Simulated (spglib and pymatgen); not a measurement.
# LaCe(MnSi)4 in P4/mmm

Space group P4/mmm (No. 123); a = b = 3.976 Å, c = 10.521 Å, α = β = γ = 90.00°

```tsv
atom	site	symmetry	x	y	z
La	1d	4/mmm	0.5000	0.5000	0.5000
Ce	1a	4/mmm	0.0000	0.0000	0.0000
Mn	4i	2mm.	0.0000	0.5000	0.2445
Si	2h	4mm	0.5000	0.5000	0.1210
Si	2g	4mm	0.0000	0.0000	0.3708
```

Q: Describe the stacking of atomic layers parallel to (001) and the surface mesh of an ideal cut.

A: Surface mesh 3.976 Å × 3.976 Å, angle 90.0°, area 15.81 Å². The stacking repeats (up to a lateral shift) every 10.521 Å. Layers (atoms within 0.1 Å grouped), per mesh:

| layer | height (Å) | atoms | gap to next (Å) |
|---|---|---|---|
| 1 | 0.00 | La | 1.36 |
| 2 | 1.36 | Si | 1.33 |
| 3 | 2.69 | Mn2 | 1.30 |
| 4 | 3.99 | Si | 1.27 |
| 5 | 5.26 | Ce | 1.27 |
| 6 | 6.53 | Si | 1.30 |
| 7 | 7.83 | Mn2 | 1.33 |
| 8 | 9.16 | Si | 1.36 |

Coordinates from mp-1222964 of the Materials Project (computed, not measured). By spglib and pymatgen, symprec 0.01 Å.
